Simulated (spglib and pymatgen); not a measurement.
## SnPSe₃: one structure

Input:

```xyz
20
Lattice="6.9595 0.0000 0.0000 0.0000 7.8951 0.0000 -6.7660 0.0000 9.9033" Properties=species:S:1:pos:R:3 pbc="T T T"
Sn     0.2924     4.9497     2.1107
Sn    -0.0989     2.9453     7.7926
Sn     3.2841     1.0022     2.8409
Sn    -3.0906     6.8929     7.0623
P      0.4912     7.0828     5.6299
P     -0.2977     0.8123     4.2734
P     -3.6807     3.1352     9.2250
P      3.8742     4.7599     0.6783
Se    -0.7209     7.8146     2.2979
Se     0.9144     0.0805     7.6054
Se     4.2974     3.8670     2.6538
Se    -4.1039     4.0281     7.2495
Se    -2.1732     1.5309     9.2873
Se     2.3667     6.3642     0.6160
Se    -1.0163     5.4784     5.5676
Se     1.2098     2.4167     4.3356
Se     1.2232     2.4139     0.3392
Se    -1.0297     5.4812     9.5641
Se     2.3533     6.3615     4.6124
Se    -2.1598     1.5336     5.2908
```

### Question
Find the space group, the conventional cell and the occupied Wyckoff positions.

### Answer
Monoclinic, point group 2/m, Pearson symbol mP20; the primitive cell holds 20 atoms. Sites, in one of the equivalent choices of origin:

Space group P2₁/c (No. 14); a = 6.960 Å, b = 7.895 Å, c = 11.994 Å, α = γ = 90.00°, β = 124.34°

```json
[
 {"atom": "Sn", "site": "4e", "symmetry": "1", "x": "0.2492", "y": "0.6269", "z": "0.2131"},
 {"atom": "P", "site": "4e", "symmetry": "1", "x": "0.3767", "y": "0.1029", "z": "0.4315"},
 {"atom": "Se", "site": "4e", "symmetry": "1", "x": "0.1220", "y": "0.9898", "z": "0.2320"},
 {"atom": "Se", "site": "4e", "symmetry": "1", "x": "0.4005", "y": "0.8061", "z": "0.0622"},
 {"atom": "Se", "site": "4e", "symmetry": "1", "x": "0.2091", "y": "0.3058", "z": "0.0343"}
]
```

Structure: Materials Project mp-5706, relaxed with DFT. Worked out with spglib and pymatgen to 0.01 Å.
